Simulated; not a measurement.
composition Al13Cu3, cell Al52Cu12, brought to this temperature after a much hotter stage, held near 10 GPa [in the run: it was liquid; mean temperature 1068 K (target 1020 K); density 3.68 g/cm³, volume -10 % from the start cell's; mean pressure 10.8 GPa against a target of 10; one k-point, which a denser mesh shifts by 0.0 GPa in pressure and 0.08 eV/Å in forces]. The atoms began on random sites, so units and networks may differ from a laboratory melt's.

### Question
Sketch as numbers the mass-weighted velocity spectrum (vibrational or phonon density of states, unit area over THz) that PBE run with an electronic-structure code gives.

### Answer

| f (THz) | total | Al | Cu |
|---|---|---|---|
| 0.3 | 0.023 | 0.015 | 0.009 |
| 1.1 | 0.040 | 0.025 | 0.015 |
| 1.8 | 0.063 | 0.039 | 0.024 |
| 2.6 | 0.097 | 0.060 | 0.037 |
| 3.4 | 0.096 | 0.065 | 0.032 |
| 4.2 | 0.096 | 0.069 | 0.027 |
| 4.9 | 0.096 | 0.074 | 0.021 |
| 5.7 | 0.098 | 0.083 | 0.015 |
| 6.5 | 0.091 | 0.081 | 0.011 |
| 7.3 | 0.087 | 0.078 | 0.009 |
| 8.0 | 0.088 | 0.081 | 0.007 |
| 8.8 | 0.085 | 0.080 | 0.005 |
| 9.6 | 0.079 | 0.074 | 0.005 |
| 10.4 | 0.069 | 0.065 | 0.003 |
| 11.1 | 0.067 | 0.064 | 0.003 |
| 11.9 | 0.043 | 0.041 | 0.002 |
| 12.7 | 0.027 | 0.026 | 0.001 |
| 13.5 | 0.016 | 0.015 | 0.001 |
| 14.2 | 0.010 | 0.010 | 0.001 |
| 15.0 | 0.006 | 0.006 | 0.000 |
| 15.8 | 0.004 | 0.004 | 0.000 |
| 16.6 | 0.003 | 0.003 | 0.000 |
| 17.3 | 0.002 | 0.002 | 0.000 |
| 18.1 | 0.002 | 0.001 | 0.000 |
| 18.9 | 0.001 | 0.001 | 0.000 |
Each row is the mean over a bin 0.8 THz wide; the run resolves 0.5 THz.
